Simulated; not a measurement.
The pair A = CH3Cl (SMILES CCl) (first 5 atoms), B = AsH3 (SMILES [AsH3]); geometry from B3LYP-D3(BJ)/def2-TZVP.
(charge 0, multiplicity 1):
```csv
atom,x (Å),y (Å),z (Å)
C,0.2228,-0.5619,-0.4745
Cl,1.7497,-0.0213,0.2983
H,-0.6080,-0.1435,0.0853
H,0.2150,-0.2044,-1.4997
H,0.1924,-1.6468,-0.4467
As,0.0038,-0.0806,3.5682
H,-0.3082,-1.3020,2.7111
H,-0.6233,0.8669,2.5521
H,-1.3130,-0.2166,4.3324
```

Correlated levels freeze the cores. Filled d and f shells under p-block atoms count as core. MP2 and its Hartree–Fock in def2-QZVPPD are density fitted.

Codes used: unnamed code (Gaussian basis) for Hartree–Fock, density functionals and correlated methods. Each number belongs to the level named beside it.

The counterpoise-corrected interaction energy is E(AB) − E(A in the pair's basis) − E(B in the pair's basis). Total energies (hartree):

```json
[
 {"level": "HF/def2-TZVPPD", "AB": "-2735.0720929", "A in the pair's basis": "-499.1418452", "B in the pair's basis": "-2235.9317001"},
 {"level": "MP2/def2-TZVPPD", "AB": "-2735.6097908", "A in the pair's basis": "-499.5172592", "B in the pair's basis": "-2236.0902372"},
 {"level": "HF/def2-QZVPPD", "AB": "-2735.1313801", "A in the pair's basis": "-499.1560080", "B in the pair's basis": "-2235.9768231"},
 {"level": "MP2/def2-QZVPPD", "AB": "-2735.7087323", "A in the pair's basis": "-499.5605522", "B in the pair's basis": "-2236.1455978"},
 {"level": "CCSD(T)/def2-TZVPPD", "AB": "-2735.6893440", "A in the pair's basis": "-499.5642745", "B in the pair's basis": "-2236.1231846"}
]
```

**Question.** Work out the counterpoise-corrected interaction energy at the basis-set limit: extrapolate the MP2 correlation part as X⁻³, take Hartree–Fock from the larger set, and add the CCSD(T) − MP2 difference of def2-TZVPPD.

**Answer.** 
1. Differences (1 hartree = 627.509 kcal/mol): HF/def2-TZVPPD 0.911; MP2/def2-TZVPPD -1.440; HF/def2-QZVPPD 0.910; MP2/def2-QZVPPD -1.620; CCSD(T)/def2-TZVPPD -1.183.
2. Correlation parts, MP2 less HF: -2.351 in def2-TZVPPD (X = 3), -2.531 in def2-QZVPPD (X = 4).
3. Limit (4³·(-2.531) − 3³·(-2.351))/(4³ − 3³) = -2.662; with HF/def2-QZVPPD it gives -1.751.
4. CCSD(T) less MP2 in def2-TZVPPD: 0.257.
Result: -1.49 kcal/mol, against -1.44 at MP2/def2-TZVPPD. It is an estimate of this method's limit, not of the exact value.

The program is an electronic-structure code.
